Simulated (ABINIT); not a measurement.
# A GW chain in ABINIT: BaS (Fm-3m), part 2 of 3

Wanted: ground state, empty states, screening and self-energy for BaS (Fm-3m).

ABINIT 10.8.3; PBE and many-body steps on it, plane waves. Known limits of the many-body steps: not at the basis limit; screening head approximate.

So far. Step 2 (Ground state): The gap is indirect, with the least direct gap 0.09 eV higher.

### 3. Bands along the symmetry lines

Level of this step: DFT, PBE with spin-orbit coupling, plane waves, norm-conserving pseudopotentials (ABINIT).

Levels along a band path, at the cheap level, show where the edges lie and whether the meshes to come will hold them.

Input file run.abi:

```
acell 3*1.0 Angstrom
rprim 
  0.000000000000 3.193750000000 3.193750000000
  3.193750000000 0.000000000000 3.193750000000
  3.193750000000 3.193750000000 0.000000000000
ntypat 2
znucl 56 16
natom 2
typat 1 2
xred 
  0.000000000000 0.000000000000 0.000000000000
  0.500000000000 0.500000000000 0.500000000000
pp_dirpath "pseudos"
pseudos "Ba.upf, S.upf"
ecut 20
nspinor 2
iscf -2
irdden 1
kptopt 0
nkpt 26
kpt 
  0.00000000 0.00000000 0.00000000
  0.12500000 0.00000000 0.12500000
  0.25000000 0.00000000 0.25000000
  0.37500000 0.00000000 0.37500000
  0.50000000 0.00000000 0.50000000
  0.53125000 0.06250000 0.53125000
  0.56250000 0.12500000 0.56250000
  0.59375000 0.18750000 0.59375000
  0.62500000 0.25000000 0.62500000
  0.37500000 0.37500000 0.75000000
  0.28125000 0.28125000 0.56250000
  0.18750000 0.18750000 0.37500000
  0.09375000 0.09375000 0.18750000
  0.00000000 0.00000000 0.00000000
  0.12500000 0.12500000 0.12500000
  0.25000000 0.25000000 0.25000000
  0.37500000 0.37500000 0.37500000
  0.50000000 0.50000000 0.50000000
  0.50000000 0.43750000 0.56250000
  0.50000000 0.37500000 0.62500000
  0.50000000 0.31250000 0.68750000
  0.50000000 0.25000000 0.75000000
  0.50000000 0.18750000 0.68750000
  0.50000000 0.12500000 0.62500000
  0.50000000 0.06250000 0.56250000
  0.50000000 0.00000000 0.50000000
istwfk *1
nband 32
nbdbuf 6
tolwfr 1e-08
nstep 40
prtwf 0
prtvol 0
indata_prefix "in"
outdata_prefix "out"
tmpdata_prefix "tmp"
```

On the command line:

```sh
$ OMP_NUM_THREADS=1 mpirun -n 4 abinit run.abi > log
```

Numbers of over 12 decimals in the logs are rounded to 6 here.

The program printed:

```text
.Version 10.8.3 of ABINIT. v10.8.2 released Aug 2026.

 Symmetries : space group Fm -3 m (#225); Bravais cF (face-center cubic)
[... echo of the input left out ...]
== DATASET  1 ==================================================================
-   mpi_nproc: 4, omp_nthreads: 1 (-1 if OMP is not activated)

--- !DatasetInfo
iteration_state: {dtset: 1, }
dimensions: {natom: 2, nkpt: 26, mband: 32, nsppol: 1, nspinor: 2, nspden: 1, mpw: 1893, }
cutoff_energies: {ecut:  20.0, pawecutdg:  -1.0, }
electrons: {nelect:   1.60000000E+01, charge:   0.00000000E+00, occopt:   1.00000000E+00, tsmear:   1.00000000E-02, }

 Real(R)+Recip(G) space primitive vectors, cartesian coordinates (Bohr,Bohr^-1):
 R(1)=  0.0000000  6.0353128  6.0353128  G(1)= -0.0828457  0.0828457  0.0828457
 R(2)=  6.0353128  0.0000000  6.0353128  G(2)=  0.0828457 -0.0828457  0.0828457
 R(3)=  6.0353128  6.0353128  0.0000000  G(3)=  0.0828457  0.0828457 -0.0828457
 Unit cell volume ucvol=  4.3967255E+02 bohr^3
 Angles (23,13,12)=  6.00000000E+01  6.00000000E+01  6.00000000E+01 degrees

 getcut: wavevector=  0.0000  0.0000  0.0000  ngfft=  36  36  36
         ecut(hartree)=     20.000   => boxcut(ratio)=   2.09511

--- Pseudopotential description ------------------------------------------------
- Ba Generated using ONCVPSP code by D. R. Hamann
- 56.00000  10.00000  180419                  znucl, zion, pspdat
12 -101130 2 -1 1958                          pspcod,pspxc,lmax,lloc,mmax
     nproj     2     4     4     0
     spin-orbit psp
        nprojso     4     4     0
  pspatm : epsatm=   26.75230557
         --- l  ekb(1:nproj) -->
             0    0.672617    6.665807
             1    4.978102    0.415169    0.012799    0.000491
             2    2.533363    0.416634    0.001442    0.000020
  spin-orbit 1   -0.421689    0.288442    0.063418   -0.006729
  spin-orbit 2    0.049983   -0.043624    0.011004   -0.000570
 pspatm: atomic psp has been read  and splines computed

- S Generated using ONCVPSP code by D. R. Hamann
- 16.00000   6.00000  180416                  znucl, zion, pspdat
12 -101130 2 -1 1146                          pspcod,pspxc,lmax,lloc,mmax
     nproj     2     3     2     0
     spin-orbit psp
        nprojso     3     3     0
  pspatm : epsatm=    9.02154350
         --- l  ekb(1:nproj) -->
             0    0.574336    6.763597
             1    3.228904    0.888476    0.000329
             2   -3.547470   -0.986489
  spin-orbit 1    0.096764   -0.027776    0.009511
  spin-orbit 2    0.001615    0.000361   -0.000189
 pspatm: atomic psp has been read  and splines computed

--------------------------------------------------------------------------------

================================================================================
 prteigrs : about to open file out_EIG
 Non-SCF case, kpt    1 (  0.00000  0.00000  0.00000), residuals and eigenvalues=
[...]
6.1770E-01  6.1945E-01
 Non-SCF case, kpt    3 (  0.25000  0.00000  0.25000), residuals and eigenvalues=
[...]
5.5264E-01  5.5574E-01
[...]
Non-SCF case, kpt   25 (  0.50000  0.06250  0.56250), residuals and eigenvalues=
[...]
5.7706E-01  5.8188E-01
 Non-SCF case, kpt   26 (  0.50000  0.00000  0.50000), residuals and eigenvalues=
[...]
3.5477E-01  3.5477E-01  3.5801E-01  3.5801E-01  4.1013E-01  4.1013E-01
  4.1425E-01  4.1425E-01  4.1798E-01  4.1798E-01  4.4776E-01  4.4776E-01
  5.8154E-01  5.8728E-01

--- !ResultsGS
iteration_state: {dtset: 1, }
comment   : Summary of ground state results
lattice_vectors:
- [  0.0000000,   6.0353128,   6.0353128, ]
- [  6.0353128,   0.0000000,   6.0353128, ]
- [  6.0353128,   6.0353128,   0.0000000, ]
lattice_lengths: [   8.53522,    8.53522,    8.53522, ]
lattice_angles: [ 60.000,  60.000,  60.000, ] # degrees, (23, 13, 12)
lattice_volume:   4.3967255E+02
convergence: {deltae:  0.000E+00, res2:  0.000E+00, residm:  9.883E-09, diffor:  0.000E+00, }
etotal    :  -3.92954388E+01
entropy   :   0.00000000E+00
fermie    :   1.37231938E-01
cartesian_stress_tensor: null
pressure_GPa: null
xred      :
- [  0.0000E+00,   0.0000E+00,   0.0000E+00, Ba]
- [  5.0000E-01,   5.0000E-01,   5.0000E-01,  S]
cartesian_forces: null
force_length_stats: {min: null, max: null, mean: null, }

 Integrated electronic density in atomic spheres:
 ------------------------------------------------
 Atom  Sphere_radius  Integrated_density
    1        2.00000          5.25479628
    2        2.00000          3.90761601
================================================================================

 ----iterations are completed or convergence reached----

 Mean square residual over all n,k,spin=   46.060E-10; max=  98.826E-10
 reduced coordinates (array xred) for    2 atoms
       0.000000000000      0.000000000000      0.000000000000
       0.500000000000      0.500000000000      0.500000000000

 cartesian coordinates (angstrom) at end:
    1      0.000000     0.000000     0.000000
    2      3.193750     3.193750     3.193750
 length scales=  1.889726125908  1.889726125908  1.889726125908 bohr
              =  1.000000000000  1.000000000000  1.000000000000 angstroms
 prteigrs : about to open file out_EIG
 Eigenvalues (hartree) for nkpt=  26  k points:
 kpt#   1, nband= 32, wtk=  1.00000, kpt=  0.0000  0.0000  0.0000 (reduced coord)
[...]
kpt#   2, nband= 32, wtk=  1.00000, kpt=  0.1250  0.0000  0.1250 (reduced coord)
[...]
kpt#   3, nband= 32, wtk=  1.00000, kpt=  0.2500  0.0000  0.2500 (reduced coord)
[...]
kpt#  25, nband= 32, wtk=  1.00000, kpt=  0.5000  0.0625  0.5625 (reduced coord)
[...]
kpt#  26, nband= 32, wtk=  1.00000, kpt=  0.5000  0.0000  0.5000 (reduced coord)
[...]
0.21421    0.21421    0.35477    0.35477    0.35801    0.35801    0.41013    0.41013
   0.41425    0.41425    0.41798    0.41798    0.44776    0.44776    0.58154    0.58728

== END DATASET(S) ==============================================================
================================================================================

 -outvars: echo values of variables after computation  --------
            nband          32
             nkpt          26
          spgroup         225
 [... the other variables as echoed above ...]

 Calculation completed.
```

The job ended after 17 s (4 MPI ranks of Arm Neoverse V2, shared host; peak memory 0.3 GiB; 66 s of CPU time).

This step gave:

- gap: 2.095 eV
- k of the valence top: 0, 0, 0
- k of the conduction bottom: 0.5, 0, 0.5
- least direct gap: 2.184 eV

The gap is 2.095 eV, as in the run before at this level.

Electronic bands along the path, in eV, zero at the top of the highest filled band; v1 is the highest filled band, c1 the lowest empty one:

| point | v4 | v3 | v2 | v1 | c1 | c2 | c3 | c4 |
| --- | --- | --- | --- | --- | --- | --- | --- | --- |
| Γ | 0.00 | 0.00 | 0.00 | 0.00 | 3.58 | 3.58 | 3.83 | 3.83 |
| halfway | -0.27 | -0.27 | -0.14 | -0.14 | 2.78 | 2.78 | 4.68 | 4.68 |
| X | -0.23 | -0.23 | -0.09 | -0.09 | 2.09 | 2.09 | 5.92 | 5.92 |
| halfway | -0.43 | -0.43 | -0.28 | -0.28 | 2.43 | 2.43 | 6.28 | 6.28 |
| U | -0.64 | -0.64 | -0.54 | -0.54 | 3.27 | 3.27 | 5.92 | 5.92 |
| jump to K | -0.64 | -0.64 | -0.54 | -0.54 | 3.27 | 3.27 | 5.92 | 5.92 |
| halfway | -0.91 | -0.91 | -0.36 | -0.36 | 4.04 | 4.04 | 4.69 | 4.69 |
| Γ | 0.00 | 0.00 | 0.00 | 0.00 | 3.58 | 3.58 | 3.83 | 3.83 |
| halfway | -0.68 | -0.68 | -0.63 | -0.63 | 4.07 | 4.07 | 4.72 | 4.72 |
| L | -1.12 | -1.12 | -1.09 | -1.09 | 5.53 | 5.53 | 5.61 | 5.61 |
| halfway | -0.89 | -0.89 | -0.80 | -0.80 | 4.65 | 4.65 | 4.84 | 4.84 |
| W | -0.58 | -0.58 | -0.44 | -0.44 | 4.23 | 4.23 | 4.27 | 4.27 |
| halfway | -0.55 | -0.55 | -0.31 | -0.31 | 2.74 | 2.74 | 6.08 | 6.08 |
| X | -0.23 | -0.23 | -0.09 | -0.09 | 2.09 | 2.09 | 5.92 | 5.92 |

### 4. Empty states on the mesh, 4×4×4 mesh, 84 bands

The sums over transitions need many empty states on a uniform mesh; this step solves for them.

Input file run.abi:

```
acell 3*1.0 Angstrom
rprim 
  0.000000000000 3.193750000000 3.193750000000
  3.193750000000 0.000000000000 3.193750000000
  3.193750000000 3.193750000000 0.000000000000
ntypat 2
znucl 56 16
natom 2
typat 1 2
xred 
  0.000000000000 0.000000000000 0.000000000000
  0.500000000000 0.500000000000 0.500000000000
pp_dirpath "pseudos"
pseudos "Ba.upf, S.upf"
ecut 20
nspinor 2
ngkpt 4 4 4
nshiftk 1
shiftk 0 0 0
kptopt 1
chksymbreak 0
iscf -2
irdden 1
istwfk *1
nband 84
nbdbuf 6
tolwfr 1e-09
nstep 60
prtvol 0
indata_prefix "in"
outdata_prefix "out"
tmpdata_prefix "tmp"
```

The program printed:

```text
.Version 10.8.3 of ABINIT. v10.8.2 released Aug 2026.

 Symmetries : space group Fm -3 m (#225); Bravais cF (face-center cubic)
[... echo of the input left out ...]
== DATASET  1 ==================================================================
-   mpi_nproc: 4, omp_nthreads: 1 (-1 if OMP is not activated)

--- !DatasetInfo
iteration_state: {dtset: 1, }
dimensions: {natom: 2, nkpt: 8, mband: 84, nsppol: 1, nspinor: 2, nspden: 1, mpw: 1893, }
cutoff_energies: {ecut:  20.0, pawecutdg:  -1.0, }
electrons: {nelect:   1.60000000E+01, charge:   0.00000000E+00, occopt:   1.00000000E+00, tsmear:   1.00000000E-02, }

 Real(R)+Recip(G) space primitive vectors, cartesian coordinates (Bohr,Bohr^-1):
 R(1)=  0.0000000  6.0353128  6.0353128  G(1)= -0.0828457  0.0828457  0.0828457
 R(2)=  6.0353128  0.0000000  6.0353128  G(2)=  0.0828457 -0.0828457  0.0828457
 R(3)=  6.0353128  6.0353128  0.0000000  G(3)=  0.0828457  0.0828457 -0.0828457
 Unit cell volume ucvol=  4.3967255E+02 bohr^3
 Angles (23,13,12)=  6.00000000E+01  6.00000000E+01  6.00000000E+01 degrees

 getcut: wavevector=  0.0000  0.0000  0.0000  ngfft=  36  36  36
         ecut(hartree)=     20.000   => boxcut(ratio)=   2.09511

--- Pseudopotential description ------------------------------------------------
- Ba Generated using ONCVPSP code by D. R. Hamann
- 56.00000  10.00000  180419                  znucl, zion, pspdat
12 -101130 2 -1 1958                          pspcod,pspxc,lmax,lloc,mmax
     nproj     2     4     4     0
     spin-orbit psp
        nprojso     4     4     0
  pspatm : epsatm=   26.75230557
         --- l  ekb(1:nproj) -->
             0    0.672617    6.665807
             1    4.978102    0.415169    0.012799    0.000491
             2    2.533363    0.416634    0.001442    0.000020
  spin-orbit 1   -0.421689    0.288442    0.063418   -0.006729
  spin-orbit 2    0.049983   -0.043624    0.011004   -0.000570
 pspatm: atomic psp has been read  and splines computed

- S Generated using ONCVPSP code by D. R. Hamann
- 16.00000   6.00000  180416                  znucl, zion, pspdat
12 -101130 2 -1 1146                          pspcod,pspxc,lmax,lloc,mmax
     nproj     2     3     2     0
     spin-orbit psp
        nprojso     3     3     0
  pspatm : epsatm=    9.02154350
         --- l  ekb(1:nproj) -->
             0    0.574336    6.763597
             1    3.228904    0.888476    0.000329
             2   -3.547470   -0.986489
  spin-orbit 1    0.096764   -0.027776    0.009511
  spin-orbit 2    0.001615    0.000361   -0.000189
 pspatm: atomic psp has been read  and splines computed

--------------------------------------------------------------------------------

================================================================================
 prteigrs : about to open file out_EIG
 Non-SCF case, kpt    1 (  0.00000  0.00000  0.00000), residuals and eigenvalues=
  1.08E-10  5.67E-10  8.48E-10  9.75E-10  8.87E-11  1.19E-10  1.89E-10  2.25E-10
  1.43E-10  1.95E-10  8.97E-11  1.46E-10  3.16E-10  4.89E-10  7.99E-10  8.63E-10
  7.82E-11  1.44E-10  6.70E-11  1.22E-10  1.91E-10  7.43E-10  8.91E-11  2.02E-10
[...]
4.82E-10  5.92E-10  5.52E-10  3.29E-10
 -8.2059E-01 -8.2059E-01 -3.2453E-01 -3.2453E-01 -2.4891E-01 -2.4891E-01
 -2.4891E-01 -2.4891E-01 -2.4414E-01 -2.4414E-01  1.3205E-01  1.3205E-01
  1.3723E-01  1.3723E-01  1.3723E-01  1.3723E-01  2.6878E-01  2.6878E-01
[...]
1.1851E+00  1.1851E+00  1.1867E+00  1.1867E+00  1.1867E+00  1.1867E+00
  1.2704E+00  1.2707E+00  1.2832E+00  1.2832E+00  1.2832E+00  1.2832E+00
 prteigrs : prtvol=0 or 1, do not print more k-points.

--- !ResultsGS
iteration_state: {dtset: 1, }
comment   : Summary of ground state results
lattice_vectors:
- [  0.0000000,   6.0353128,   6.0353128, ]
- [  6.0353128,   0.0000000,   6.0353128, ]
- [  6.0353128,   6.0353128,   0.0000000, ]
lattice_lengths: [   8.53522,    8.53522,    8.53522, ]
lattice_angles: [ 60.000,  60.000,  60.000, ] # degrees, (23, 13, 12)
lattice_volume:   4.3967255E+02
convergence: {deltae:  0.000E+00, res2:  0.000E+00, residm:  9.930E-10, diffor:  0.000E+00, }
etotal    :  -3.92954388E+01
entropy   :   0.00000000E+00
fermie    :   1.37231938E-01
cartesian_stress_tensor: null
pressure_GPa: null
xred      :
- [  0.0000E+00,   0.0000E+00,   0.0000E+00, Ba]
- [  5.0000E-01,   5.0000E-01,   5.0000E-01,  S]
cartesian_forces: null
force_length_stats: {min: null, max: null, mean: null, }

 Integrated electronic density in atomic spheres:
 ------------------------------------------------
 Atom  Sphere_radius  Integrated_density
    1        2.00000          5.25479628
    2        2.00000          3.90761601
================================================================================

 ----iterations are completed or convergence reached----

 Mean square residual over all n,k,spin=   47.689E-11; max=  99.303E-11
 reduced coordinates (array xred) for    2 atoms
       0.000000000000      0.000000000000      0.000000000000
       0.500000000000      0.500000000000      0.500000000000

 cartesian coordinates (angstrom) at end:
    1      0.000000     0.000000     0.000000
    2      3.193750     3.193750     3.193750
 length scales=  1.889726125908  1.889726125908  1.889726125908 bohr
              =  1.000000000000  1.000000000000  1.000000000000 angstroms
 prteigrs : about to open file out_EIG
 Eigenvalues (hartree) for nkpt=   8  k points:
 kpt#   1, nband= 84, wtk=  0.01563, kpt=  0.0000  0.0000  0.0000 (reduced coord)
[...]
1.05421    1.05421    1.05421    1.05421    1.05713    1.05713    1.15321    1.15321
   1.18507    1.18507    1.18671    1.18671    1.18671    1.18671    1.27040    1.27067
   1.28324    1.28324    1.28324    1.28324
 prteigrs : prtvol=0 or 1, do not print more k-points.

== END DATASET(S) ==============================================================
================================================================================

 -outvars: echo values of variables after computation  --------
            nband          84
             nkpt           8
          spgroup         225
 [... the other variables as echoed above ...]

 Calculation completed.
```

Run time: 22 s. Hardware: 4 MPI ranks; peak memory 0.3 GiB; 88 s of CPU time.

This step gave:

| Property | Result |
| --- | --- |
| gap | 2.095 eV |
| k of the valence top | 0, 0, 0 |
| k of the conduction bottom | 0.5, 0.5, 0 |
| least direct gap | 2.184 eV |
| k points computed | 8 |
| lowest point of the top converged band, above the valence top | 28.03 eV |

On this mesh the gap is 2.095 eV.

### 5. Screening, 4×4×4 mesh, 78 bands, screening to 98 eV

The RPA dielectric matrix is built and inverted for each q.

This step: RPA screening on PBE with spin-orbit coupling, plane waves, norm-conserving pseudopotentials.

run.abi: that of step 4 with these lines changed.

```diff
@@ -21,10 +21,11 @@
 chksymbreak 0
-iscf -2
-irdden 1
 istwfk *1
-nband 84
-nbdbuf 6
-tolwfr 1e-09
-nstep 60
-prtvol 0
+occopt 1
+irdwfk 1
+optdriver 3
+nband 78
+ecuteps 3.6
+inclvkb 0
+awtr 1
+symchi 1
 indata_prefix "in"
```

The program printed:

```text
.Version 10.8.3 of ABINIT. v10.8.2 released Aug 2026.

 Symmetries : space group Fm -3 m (#225); Bravais cF (face-center cubic)
[... echo of the input left out ...]
== DATASET  1 ==================================================================
-   mpi_nproc: 4, omp_nthreads: 1 (-1 if OMP is not activated)

--- !DatasetInfo
iteration_state: {dtset: 1, }
dimensions: {natom: 2, nkpt: 8, mband: 78, nsppol: 1, nspinor: 2, nspden: 1, mpw: 1893, }
cutoff_energies: {ecut:  20.0, pawecutdg:  -1.0, }
electrons: {nelect:   1.60000000E+01, charge:   0.00000000E+00, occopt:   1.00000000E+00, tsmear:   1.00000000E-02, }

 SCREENING: Calculation of the susceptibility and dielectric matrices

 Based on a program developped by R.W. Godby, V. Olevano, G. Onida, and L. Reining.
 Incorporated in ABINIT by V. Olevano, G.-M. Rignanese, and M. Torrent.
.Using double precision arithmetic ; gwpc =  8

[... cell and pseudopotentials left out ...]
--------------------------------------------------------------------------------

 ==== K-mesh for the wavefunctions ====
 Number of points in the irreducible wedge :     8
[... list of points left out ...]
 Together with 48 symmetry operations and time-reversal symmetry
 yields    64 points in the full Brillouin Zone.

 ==== Q-mesh for the screening function ====
 Number of points in the irreducible wedge :     8
[... list of points left out ...]
 Together with 48 symmetry operations and time-reversal symmetry
 yields    64 points in the full Brillouin Zone.

 setmesh: FFT mesh size selected  =    25x   25x   25
          total number of points  =        15625

 vcoul_init : cutoff-mode = AUXILIARY_FUNCTION
 q-points for optical limit:   1
     1)      0.000010    0.000020    0.000030

- screening: taking advantage of time-reversal symmetry
- Maximum band index for partially occupied states nbvw = 16
- Remaining bands to be divided among processors   nbcw = 62
- Number of bands treated by each node ~15

 Number of electrons calculated from density =   16.0000; Expected =   16.0000
 average of density, n =  0.036391
 r_s =    1.8720
 omega_plasma =   18.4014 [eV]

 calculating chi0 at frequencies [eV] :
  1    0.000000E+00    0.000000E+00
  2    0.000000E+00    1.840140E+01

--------------------------------------------------------------------------------
  q-point number  1        q = ( 0.000000, 0.000000, 0.000000) [r.l.u.]
--------------------------------------------------------------------------------
[... chi0 elements left out ...]
 For q-point:  0.000010 0.000020 0.000030
  dielectric constant =   5.0362
  dielectric constant without local fields =   6.0327

  Average fulfillment of the sum rule on Im[epsilon] for q-point    1 :     58.38  [%]
[... wings left out ...]
  q-point number  2        q = ( 0.250000, 0.000000, 0.000000) [r.l.u.]
--------------------------------------------------------------------------------
[... chi0 elements left out ...]
  Average fulfillment of the sum rule on Im[epsilon] for q-point    2 :     83.16  [%]

 [... 6 further q-points ...]
```

Elapsed: 26 s, on 4 MPI ranks; peak memory 0.82 GiB.

Numbers from this step:

| Property | Result |
| --- | --- |
| ε∞ with local fields, on this mesh, along the program's q direction | 5.036 |
| the same without local fields | 6.033 |
| plasma frequency | 18.40 eV |
| plane waves in the screening matrix | 137 |

Local fields lower ε∞ by 17 %.

(Part 2 of 3 ends here.)

[Paths, hosts, dates, memory and timing lines, banners, echoed tables and standing remarks are left out of the program output.]

[Logs are printed without paths, hosts, clocks, repeated set-up lines and the standing remarks that a program may print on its own settings, such as how far it seeks lower states.]

[Runs of the session that timed out or met a known fault of the program may be left out.]

[Hosts, paths, dates, database ids (printed as entryN), source tags and the programs' standing remarks are cut or masked in the printed files.]

[G0W0 gaps are taken among the corrected bands and points alone; a level outside them can change the order at an edge.]

[Where the unnamed code stands beside ABINIT at settings called matched, ABINIT's density can come from a denser mesh and the files from another edition; pairs whose starting gaps differed by over 0.03 eV were left out, so agreement reads better than it is.]
